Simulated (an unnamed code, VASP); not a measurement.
# Cu2BN (Cu(111) / 4 layers hBN / Cu(111)) in two plane-wave programs

Wanted: the spread between two codes on one cell, functional and k mesh. Of the first pair: The structure shown is the start of the unnamed-code relaxation below; VASP solves that cell, so the two are compared at the walk's first step.

Method: plane waves, with VASP 6.6.1 beside it; PBE with D3(BJ), in the unnamed code.

## 1. The structure

The cell holds 16 atoms: 8 Cu, 4 N and 4 B. Its edges and angles: a = 2.556 Å, b = 2.556 Å, c = 43.913 Å, α = 90.0°, β = 90.0°, γ = 120.0°. Vacuum lies along c.

Coordinates:

```xyz
16
Lattice="2.5562 0.0000 0.0000 -1.2781 2.2137 0.0000 0.0000 0.0000 43.9126" Properties=species:S:1:pos:R:3
Cu    1.2781    2.2137    6.0000
Cu    0.0000    1.4758    8.0871
Cu    1.2781    0.7379   10.1742
Cu    1.2781    2.2137   12.2613
Cu    0.0000    1.4758   28.6513
Cu    1.2781    0.7379   30.7384
Cu    1.2781    2.2137   32.8255
Cu    0.0000    1.4758   34.9126
N     1.2781    2.2137   15.4613
N     0.0000    1.4758   18.7913
N     1.2781    2.2137   22.1213
N     0.0000    1.4758   25.4513
B     0.0000    1.4758   15.4613
B     1.2781    2.2137   18.7913
B     0.0000    1.4758   22.1213
B     1.2781    2.2137   25.4513
```

## 2. The unnamed code: relaxation, PBE with D3(BJ)

The unnamed code runs on its PAW soft_1 files.

The two programs are compared at the cell with which this relaxation starts, whose forces are those of its first step.

File input.yaml:

```yaml
crystal:
  lattice:
    - [2.5561627297, 0.0, 0.0]
    - [-1.2780813649, 2.2137018601, 0.0]
    - [0.0, 0.0, 43.9125887747]
  atoms:
    - { symbol: Cu, position: [0.0, 0.0, 0.1366350782] }
    - { symbol: Cu, position: [0.3333333333, 0.6666666667, 0.1841635475] }
    - { symbol: Cu, position: [0.6666666667, 0.3333333333, 0.2316920168] }
    - { symbol: Cu, position: [0.0, 0.0, 0.2792204862] }
    - { symbol: "N", position: [0.0, 0.0, 0.3520925279] }
    - { symbol: B, position: [0.3333333333, 0.6666666667, 0.3520925279] }
    - { symbol: "N", position: [0.3333333333, 0.6666666667, 0.4279249963] }
    - { symbol: B, position: [0.0, 0.0, 0.4279249963] }
    - { symbol: "N", position: [0.0, 0.0, 0.5037574646] }
    - { symbol: B, position: [0.3333333333, 0.6666666667, 0.5037574646] }
    - { symbol: "N", position: [0.3333333333, 0.6666666667, 0.579589933] }
    - { symbol: B, position: [0.0, 0.0, 0.579589933] }
    - { symbol: Cu, position: [0.3333333333, 0.6666666667, 0.6524619747] }
    - { symbol: Cu, position: [0.6666666667, 0.3333333333, 0.6999904441] }
    - { symbol: Cu, position: [0.0, 0.0, 0.7475189134] }
    - { symbol: Cu, position: [0.3333333333, 0.6666666667, 0.7950473827] }
kpoints:
  mp_grid: { grid: [11, 11, 1] }
hamiltonian:
  xc: pbe
  dispersion: d3bj
  pseudopotentials: { kind: paw, paw: { folder: soft_1 } }
scf:
  occupations: { method: fermi_dirac, width: 0.1 }
relax:
  f_tol: 0.03
  max_steps: 80
  constraints: [{ sites: [0, 1] }]
output:
  write_potential: true
  write_density: true
  volumetric_format: npy
```

Started as:

```sh
> dft run input.yaml --threads 4 --pin off --max-ram 15360MiB --backend cpu --events-out ev --progress --plain --runs-dir out
```

Numbers of over 12 decimals in the logs are rounded to 6 here.

What it wrote:

```text
Warning: crystal.symmetry: narrowed to the stabiliser of the relax constraints — unitary ops 12 → 6; lowered at sites 0, 1, 14, 15 (the operations that carried what is held of a site onto what its image site leaves free; the constrained walk keeps no symmetry that its constraints do not admit)
Engine: dft, aarch64-unknown-linux-gnu
Pseudopotentials: kind: paw
Pseudopotential: Cu, paw, valence charge 19, recommended cutoff 420 eV (normal), soft_1/Cu.paw
Pseudopotential: N, paw, valence charge 5, recommended cutoff 420 eV (normal), soft_1/N.paw
Pseudopotential: B, paw, valence charge 3, recommended cutoff 420 eV (normal), soft_1/B.paw
Functional definition: PBE
  parameter kappa = 0.804
  parameter beta = 0.066725
  exchange = pbe_x(kappa = kappa, mu = beta*pi^2/3)
  correlation = pbe_c(beta = beta)
Crystal: 16 atoms, lattice volume = 248.483 Å³
Basis set: ecut = 420 eV, 4953 PW (Γ), exchange–correlation on 36×36×600 points (8 copies of the dense FFT grid, shifted against one another)
Bands: 111, of which v1, the nominal top of the filled ones, is band 92 counted from 1 (91 counted from 0)
Symmetry: 6 space group operations
k-points: 16 of 121 (time reversal used)
Non-local potential: Cu, projectors of the file, l = 0: 3, l = 1: 2, l = 2: 3, l = 3: 1
Non-local potential: N, projectors of the file, l = 0: 2, l = 1: 2, l = 2: 1
Non-local potential: B, projectors of the file, l = 0: 2, l = 1: 2, l = 2: 1
PAW form: soft (Blöchl's): semilocal exchange-correlation on the pseudo side does not see the compensation charge
PAW one-centre angular grid: Cu, 590 points (default); XC on 64 Gauss nodes
PAW one-centre angular grid: N, 110 points (default); XC on 64 Gauss nodes
PAW one-centre angular grid: B, 110 points (default); XC on 64 Gauss nodes
Initial wavefunctions: pseudopotential atomic-orbital guess
Functional: x = pbe(κ = 0.804, μ = 0.219515), c = pbe(β = 0.066725)
SCF iter   1: F=—  HF=-55187.395168 eV  |F-HF|=—  |Δ(HF+E_count)|=         —  Δρ=2.06e-1  dr2=1.70e2  ethr=3.10e-3  ⟨swp⟩=6.1  Hψ=6674  notcnv=0  defer=40
preconditioner: auto → LDOS  [metal: Δε(μ)=0.093 eV  Ē_g=8.943 eV  σ=0.100 eV  W_gap=0.22  n_scr=36 (ndim 8)  ℏωp=25.8 eV  f_vac=0.276  D(μ)=10.17/eV (n_scr^D=38)  β→1.0]
SCF iter   2: F=—  HF=-55219.027908 eV  |F-HF|=—  |Δ(HF+E_count)|=    3.16e1  Δρ=2.92e-1  dr2=5.03e2  ethr=3.10e-3  ⟨swp⟩=4.1  Hψ=5288  notcnv=0  defer=95  recentre
SCF iter   3: F=—  HF=-55175.618031 eV  |F-HF|=—  |Δ(HF+E_count)|=    4.34e1  Δρ=5.24e-2  dr2=5.95e0  ethr=3.10e-3  ⟨swp⟩=4.0  Hψ=4631  notcnv=0  defer=136
SCF iter   4: F=—  HF=-55175.581787 eV  |F-HF|=—  |Δ(HF+E_count)|=   3.62e-2  Δρ=8.39e-2  dr2=1.11e1  ethr=3.10e-3  ⟨swp⟩=3.0  Hψ=3673  notcnv=0  defer=122
SCF iter   5: F=—  HF=-55174.102773 eV  |F-HF|=—  |Δ(HF+E_count)|=    1.48e0  Δρ=1.87e-2  dr2=8.57e-1  ethr=3.10e-3  ⟨swp⟩=2.4  Hψ=2888  notcnv=0  defer=113
SCF iter   6: F=—  HF=-55174.001705 eV  |F-HF|=—  |Δ(HF+E_count)|=   1.01e-1  Δρ=4.93e-3  dr2=2.29e-1  ethr=4.66e-4  ⟨swp⟩=2.2  Hψ=2861  notcnv=0  defer=113
SCF iter   7: F=—  HF=-55173.992966 eV  |F-HF|=—  |Δ(HF+E_count)|=   8.74e-3  Δρ=2.24e-3  dr2=1.27e-1  ethr=1.25e-4  ⟨swp⟩=2.2  Hψ=2304  notcnv=0  defer=113
SCF iter   8: F=—  HF=-55173.982077 eV  |F-HF|=—  |Δ(HF+E_count)|=   1.09e-2  Δρ=2.11e-3  dr2=7.47e-2  ethr=6.91e-5  ⟨swp⟩=1.8  Hψ=2137  notcnv=0  defer=108
SCF iter   9: F=—  HF=-55173.977603 eV  |F-HF|=—  |Δ(HF+E_count)|=   4.47e-3  Δρ=1.32e-3  dr2=4.73e-2  ethr=4.06e-5  ⟨swp⟩=1.7  Hψ=1855  notcnv=0  defer=112
SCF iter  10: F=—  HF=-55173.971801 eV  |F-HF|=—  |Δ(HF+E_count)|=   5.80e-3  Δρ=1.27e-3  dr2=1.70e-2  ethr=2.57e-5  ⟨swp⟩=1.8  Hψ=2175  notcnv=0  defer=113
SCF iter  11: F=—  HF=-55173.969342 eV  |F-HF|=—  |Δ(HF+E_count)|=   2.46e-3  Δρ=1.11e-3  dr2=2.28e-3  ethr=9.22e-6  ⟨swp⟩=2.2  Hψ=2573  notcnv=0  defer=109
SCF iter  12: F=—  HF=-55173.968986 eV  |F-HF|=—  |Δ(HF+E_count)|=   3.57e-4  Δρ=3.17e-4  dr2=3.00e-4  ethr=1.24e-6  ⟨swp⟩=2.0  Hψ=2842  notcnv=0  defer=108
SCF iter  13: F=—  HF=-55173.968979 eV  |F-HF|=—  |Δ(HF+E_count)|=   6.90e-6  Δρ=1.31e-4  dr2=5.78e-5  ethr=1.63e-7  ⟨swp⟩=2.0  Hψ=2485  notcnv=0  defer=108
SCF iter  14: F=-55173.968983 eV  HF=-55173.968982 eV  |F-HF|=8.61e-7  |Δ(HF+E_count)|=   3.19e-6  Δρ=5.90e-5  dr2=1.06e-5  ethr=1.22e-8  ⟨swp⟩=11.4  Hψ=15970  notcnv=0
SCF 1 converged in 14 iterations: F = -55173.968983 eV  dr2 = 1.06e-5
  greatest PAW one-centre occupation: 1.000 electrons in one spin orbital (limit 2), on the Cu atom at site 15 (counted from 0), in its partial waves of l = 0
relax step   1: F+E_penalty+E_count = -55173.96898287 eV  Δ(F+E_penalty+E_count) = +0.000e0 eV  max|allowed force component| = 1.783e-1 eV/Å  Δτ_max = 0.0000 Å  (14 SCF iters, dr2 threshold 2.25e-5 eV, accepted)
Initial density: handed on by an earlier stage of this run
Initial wavefunctions: those handed on with the density
[...]
SCF converged after 13 iterations
Free energy (F): -55174.016820 eV
Harris-Foulkes:  -55174.016819 eV  (|F-HF|=2.96e-7)
Internal energy: -55173.928750 eV  (E = F + TS)
E sigma→0 (E₀):  -55173.972785 eV
Entropy (-TS):   -0.088070 eV (-5.504 meV/atom)
Fermi energy:    6.769674 eV
--- Per-component energies (eV) ---
  E_band       = -4457.463493
  E_kinetic    = 2807.768619
  E_local      = -301611.840311  (includes V_loc(G=0)·N_el)
  E_nonlocal   = 7301.929490
  E_hartree    = 147123.591086
  E_xc         = -913.933346
  E_vxc        = -1158.562216  (∫ρ·V_xc dr)
  E_paw        = -15356.818002  (= ΣΔE_a)
  E_vpaw       = -6043.974954  (= ΣTr[D̂ρ^β])
  E_aug_tail   = 0.011457  (compensation charges beyond the density's cutoff)
  E_ewald      = 105480.316436
  E_disp       = -4.954178  (pairwise vdW)
  E_smearing   = -0.088070  (= −TS)
  E_closure    = 0.000000  (closes the sum)
  Σ components = -55174.016820   (vs F -55174.016820, Δ=0.00e0)
--- Forces (eV/Å), atoms counted from 1 ---
  atom   1  Cu     0.00000000    -0.00000000     0.17402469
  atom   2  Cu    -0.00000000     0.00000000    -0.16938223
  atom   3  Cu     0.00000000    -0.00000000     0.00015151
  atom   4  Cu    -0.00000000     0.00000000    -0.00395721
  atom   5  N      0.00000000    -0.00000000    -0.00653638
  atom   6  B      0.00000000     0.00000000     0.00444128
  atom   7  N      0.00000000     0.00000000    -0.00364902
  atom   8  B      0.00000000    -0.00000000     0.00279144
  atom   9  N      0.00000000    -0.00000000     0.00472642
  atom  10  B      0.00000000     0.00000000    -0.00327472
  atom  11  N      0.00000000     0.00000000     0.00856625
  atom  12  B      0.00000000    -0.00000000    -0.00892896
  atom  13  Cu     0.00000000    -0.00000000     0.00028317
  atom  14  Cu    -0.00000000     0.00000000     0.00334933
  atom  15  Cu     0.00000000    -0.00000000    -0.00584001
  atom  16  Cu    -0.00000000     0.00000000     0.00319930
  max |Σ_I F_I| component: 3.51e-5 eV/Å
--- Band table (eV; the first three rows and the last of 16) ---
  k-point 0: bands = [... 88 lower, 5.0711, 5.0711, 5.2397, 5.2397, 5.2532, 5.2532, 5.7904, 5.8029, ... 15 higher]
  k-point 1: bands = [... 88 lower, 5.0535, 5.0697, 5.0967, 5.1068, 5.2428, 5.2546, 6.2479, 6.2608, ... 15 higher]
  k-point 2: bands = [... 88 lower, 5.0501, 5.0648, 5.2505, 5.2588, 5.4290, 5.4354, 7.0632, 7.0827, ... 15 higher]
  k-point 15: bands = [... 88 lower, 8.6012, 8.6414, 8.9350, 9.1502, 9.3148, 9.3388, 9.6894, 9.7135, ... 15 higher]
--- Relaxed structure (10 steps of the walk, 10 accepted, 0 SCFs on fresh bases) ---
  F+E_penalty+E_count = -55174.01681979 eV   max|allowed force component| = 8.929e-3 eV/Å
  atoms:
    - { symbol: Cu, position: [-2.1973164027962498e-17, -2.190088388420719e-17, 0.1366350782] }
    - { symbol: Cu, position: [0.333333, 0.666667, 0.184164] }
    - { symbol: Cu, position: [0.666667, 0.333333, 0.230645] }
    - { symbol: Cu, position: [-2.2795191331510352e-17, -1.8612774670047945e-17, 0.276981] }
    - { symbol: N, position: [-2.5164474468250478e-17, -9.135642123179756e-18, 0.343398] }
    - { symbol: B, position: [0.333333, 0.666667, 0.343016] }
    - { symbol: N, position: [0.333333, 0.666667, 0.418141] }
    - { symbol: B, position: [-2.5568863731999152e-17, -7.518085068201941e-18, 0.418129] }
    - { symbol: N, position: [-2.5806965317065756e-17, -6.565678727943684e-18, 0.493313] }
    - { symbol: B, position: [0.333333, 0.666667, 0.493323] }
    - { symbol: N, position: [0.333333, 0.666667, 0.568082] }
    - { symbol: B, position: [-2.605189324985904e-17, -5.585966996781455e-18, 0.568478] }
    - { symbol: Cu, position: [0.333333, 0.666667, 0.634238] }
    - { symbol: Cu, position: [0.666667, 0.333333, 0.680533] }
    - { symbol: Cu, position: [-2.9487235522068965e-17, 8.155402091924659e-18, 0.727048] }
    - { symbol: Cu, position: [0.333333, 0.666667, 0.773568] }
```

It took 3 min on 4 threads of Arm Neoverse V1, shared host; peak memory 1 GiB.

(Part 1 of 2 ends here.)

[Lines on the potential files, build, host, timing and source positions are cut from VASP's logs without a mark.]

[Logs are printed without paths, hosts, clocks, repeated set-up lines and the standing remarks that a program may print on its own settings, such as how far it seeks lower states.]

[Hosts, paths, dates, database ids (printed as entryN), source tags and the programs' standing remarks are cut or masked in the printed files.]

[VASP runs that did not converge can be left out without a line of their own.]
